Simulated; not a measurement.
Worked example: self-consistent single point of BBr₃ (Pm-3m, 4 atoms in the cell) in the unnamed code.

Method of the run: PBE (plane waves, PAW; the unnamed code).

```
CELL_PARAMETERS angstrom
      4.07647     0.00000     0.00000
      0.00000     4.07647     0.00000
      0.00000     0.00000     4.07647
ATOMIC_POSITIONS crystal
  B  0.00000 0.00000 0.00000
  Br 0.50000 0.00000 0.00000
  Br 0.00000 0.00000 0.50000
  Br 0.00000 0.50000 0.00000
```

Reference input (self-consistent single point, DFT, PBE, plane waves, default PAW files): kpoints.mp_grid.grid = 8 8 8; hamiltonian.xc = pbe; hamiltonian.pseudopotentials = {kind: paw} (the program's default PAW files); scf.occupations.method = gaussian; scf.occupations.width = 0.0073 Ry. This run's input differs from it in these lines:

Input for the unnamed code:
```diff
@@ -11,3 +11,3 @@
 kpoints:
-  mp_grid: { grid: [8, 8, 8] }
+  mp_grid: { grid: [9, 9, 9] }
 hamiltonian:
```

Output (repeated stretches shortened):

```
SCF iter   1: F=—  HF=-8499.614714 eV  |F-HF|=—  |Δ(HF+E_count)|=         —  Δρ=9.98e-3  dr2=1.12e-1  ethr=1.77e-3  ⟨swp⟩=7.2  Hψ=3808  notcnv=0
all-band conjugate gradients solve this SCF's bands
preconditioner: auto → LDOS
SCF iter   2: F=—  HF=-8499.585855 eV  |F-HF|=—  |Δ(HF+E_count)|=   2.89e-2  Δρ=2.67e-3  dr2=6.85e-3  ethr=4.67e-4  ⟨swp⟩=2.2  Hψ=998  notcnv=0  defer=5
SCF iter   3: F=—  HF=-8499.585055 eV  |F-HF|=—  |Δ(HF+E_count)|=   8.00e-4  Δρ=3.89e-4  dr2=7.35e-5  ethr=2.85e-5  ⟨swp⟩=2.1  Hψ=927  notcnv=0  defer=5
SCF iter   4: F=—  HF=-8499.584988 eV  |F-HF|=—  |Δ(HF+E_count)|=   6.68e-5  Δρ=4.60e-5  dr2=1.72e-6  ethr=3.06e-7  ⟨swp⟩=2.6  Hψ=1101  notcnv=0  defer=4
iter 5 did not close the SCF: its close was put off for the readings that it lacked (scf_convergence_deferred on its scf_iter line)
SCF iter   5: F=-8499.584988 eV  HF=-8499.584988 eV  |F-HF|=5.34e-8  |Δ(HF+E_count)|=   1.23e-7  Δρ=7.34e-6  dr2=8.88e-8  ethr=7.15e-9  ⟨swp⟩=2.3  Hψ=983  notcnv=0  defer=4
SCF iter   6: F=-8499.584988 eV  HF=-8499.584988 eV  |F-HF|=1.78e-9  |Δ(HF+E_count)|=   1.56e-8  Δρ=2.38e-6  dr2=3.72e-9  ethr=3.70e-10  ⟨swp⟩=5.8  Hψ=3451  notcnv=0
SCF 1 converged in 6 iterations: F = -8499.584988 eV  dr2 = 3.72e-9
Free energy (F): -8499.584988 eV
Internal energy: -8499.566068 eV  (E = F + TS)
E sigma→0 (E₀):  -8499.575528 eV
Entropy (-TS):   -0.018920 eV (-4.730 meV/atom)
Fermi energy:    8.795084 eV
--- Forces (eV/Å), atoms counted from 1 ---
  atom   1  B     -0.00000000     0.00000000    -0.00000000
   [... zero for the other atoms too ...]
--- Stress (GPa, compression-positive) ---
       46.021946       0.000000       0.000000
       -0.000000      46.021946       0.000000
        0.000000       0.000000      46.021946
  P = ⅓ Tr σ = 46.0219 GPa (460.219 kbar)
  The stress holds the Pulay correction. Without it, at fixed plane waves, as pw.x and ABINIT print it: P = 45.9633 GPa
```

The run converged in 6 iterations. Against the reference run the free energy goes up by 3.1 meV/atom and the pressure goes from 46.26 to 46.02 GPa. The full log also holds: “iter 5 did not close the SCF: its close was put off for the readings that it lacked (scf_convergence_deferred on its scf_iter line)”.

The starting cell was generated: these elements placed on a structure prototype, without a prior relaxation; it need not be a known phase or ordering of this composition. Its lattice was rescaled by a random factor within 2.5 % of one. With a pressure of about 46 GPa the cell is away from its equilibrium volume at this level. The unnamed code's pressure includes its estimate of the finite-basis (Pulay) stress. The run gives no clean gap (levels at the Fermi energy touch, overlap or are partly filled at this smearing), which alone does not show that the compound is a metal.
